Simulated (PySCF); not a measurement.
Gas-phase reaction: CH3CHO (ethanal) + C2H6 → CH3OH + C3H6 (cyclic)

Method: PySCF energies plus ideal-gas RRHO corrections (1 bar). Table values come from the NASA 1993 polynomials. † marks an energy on the PBE0/def2-TZVP geometry and frequencies. CCSD(T) freezes the core. All species are closed-shell singlets. CCSD(T) isn't extrapolated to the basis-set limit; its ΔH°(298 K) is 122.5 kJ in def2-SVP and 105.5 kJ in def2-TZVPP. The harmonic model lacks anharmonicity and excited electronic states, which grow with temperature; levels with a mode under 35 cm⁻¹ are left out. Internal rotation in CH3CHO (ethanal), C2H6, CH3OH is treated as a harmonic vibration of one conformer, which makes the entropy rough.

```json
[
 {"level": "table", "ΔH°(298 K), kJ": "102.4", "minus table": "-", "ΔG°(1800 K), kJ": "133.4"},
 {"level": "BLYP/def2-TZVP†", "ΔH°(298 K), kJ": "130.1", "minus table": "27.7", "ΔG°(1800 K), kJ": "158.7"},
 {"level": "CCSD(T)/def2-TZVPP†", "ΔH°(298 K), kJ": "105.5", "minus table": "3.1", "ΔG°(1800 K), kJ": "134.2"},
 {"level": "PBE/def2-TZVP†", "ΔH°(298 K), kJ": "108.0", "minus table": "5.6", "ΔG°(1800 K), kJ": "136.7"},
 {"level": "PBE0/def2-QZVP†", "ΔH°(298 K), kJ": "93.5", "minus table": "-8.9", "ΔG°(1800 K), kJ": "122.1"},
 {"level": "PBE0/def2-SVP†", "ΔH°(298 K), kJ": "103.8", "minus table": "1.4", "ΔG°(1800 K), kJ": "132.5"},
 {"level": "r2SCAN/def2-TZVP†", "ΔH°(298 K), kJ": "108.6", "minus table": "6.2", "ΔG°(1800 K), kJ": "137.2"},
 {"level": "LDA/def2-TZVP†", "ΔH°(298 K), kJ": "86.6", "minus table": "-15.8", "ΔG°(1800 K), kJ": "115.3"}
]
```
